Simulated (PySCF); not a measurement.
Gas-phase reaction: SnCl₂ + CCl₃ = SnCl₄ + CCl

Method: PySCF energies (xtb for GFN2) plus ideal-gas RRHO corrections (1 bar). † marks an energy on the PBE0/def2-TZVP geometry and frequencies; other levels use their own. MP2 freezes the core. Open shells (unrestricted): CCl₃ (multiplicity 2), CCl (multiplicity 2, electronic degeneracy 4); the rest are closed-shell singlets. GFN2 has no spin-polarisation term. Spin-orbit splitting is ignored; it lowers the true energy and changes the entropy of CCl. B3LYP is the form with VWN-RPA correlation. Sn: scalar-relativistic def2 core potential, no spin-orbit coupling. MP2 isn't extrapolated to the basis-set limit; its ΔH°(298 K) is 69.5 kJ in def2-SVP and 89.7 kJ in def2-TZVPP. The harmonic model lacks anharmonicity and excited electronic states, which grow with temperature; levels with a mode under 35 cm⁻¹ are left out. Soft modes under 120 cm⁻¹ make the harmonic entropy rough for SnCl₂, SnCl₄.

```
level               ΔE electronic, kJ  ΔH°(298 K), kJ  ΔS°(298 K), J/K  ΔG°(2000 K), kJ
------------------  -----------------  --------------  ---------------  ---------------
B3LYP/def2-TZVP†                  109             107              -15              120
GFN2-xTB                          309             308               -5              302
HF/def2-TZVP†                      10               8              -15               21
MP2/def2-TZVPP†                    92              90              -15              103
PBE/def2-TZVP†                    135             132              -15              145
PBE0/def2-QZVP†                   113             110              -15              124
PBE0/def2-SVP†                    124             122              -15              135
r2SCAN/def2-TZVP†                 102             100              -15              113
LDA/def2-TZVP†                    173             171              -15              184
ωB97M-V/def2-TZVP†                 82              80              -15               93
ωB97X-V/def2-TZVP†                 81              78              -15               92
```
ΔH° is lowest at HF/def2-TZVP† and highest at GFN2-xTB. No reference value is set beside these.
